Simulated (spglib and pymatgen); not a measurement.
Simulated powder pattern, Cu Kα1, λ = 1.54056 Å (kinematic, ideal powder, no thermal factors, no anomalous dispersion; the 14 strongest lines at most, above 1 %, up to 2θ = 90°):

| 2θ (°) | I/Imax (%) |
|---|---|
| 18.09 | 58 |
| 25.69 | 77 |
| 31.60 | 100 |
| 36.65 | 59 |
| 41.16 | 34 |
| 45.29 | 35 |
| 52.80 | 40 |
| 56.27 | 18 |
| 59.61 | 16 |
| 62.84 | 41 |
| 65.98 | 13 |
| 72.05 | 19 |
| 86.50 | 17 |
| 89.33 | 18 |

**Question.** Pick the candidate that matches the pattern.
A. Ca3SbN, Pm-3m (No. 221), a = b = c = 4.8602 Å, α = β = γ = 90.00°
B. Ca(MgBi)2, P-3m1 (No. 164), a = b = 4.7611 Å, c = 7.7286 Å, α = β = 90.00°, γ = 120.00°
C. Ca3BiN, Pm-3m (No. 221), a = b = c = 4.9004 Å, α = β = γ = 90.00°
D. Ce2BiN, P4/nmm, origin choice 1 (No. 129), a = b = 4.7241 Å, c = 9.3966 Å, α = β = γ = 90.00°

**Answer.** C, Ca3BiN, Pm-3m (No. 221), a = b = c = 4.9004 Å, α = β = γ = 90.00°

Other candidates: Ca(MgBi)2, DFT-relaxed, Materials Project mp-29208; Ce2BiN, DFT-relaxed, Materials Project mp-1078363; Ca3SbN, DFT-relaxed, Materials Project mp-1013548.

Coordinates from mp-31149 of the Materials Project (computed, not measured). Analysis: spglib and pymatgen, 0.01 Å.
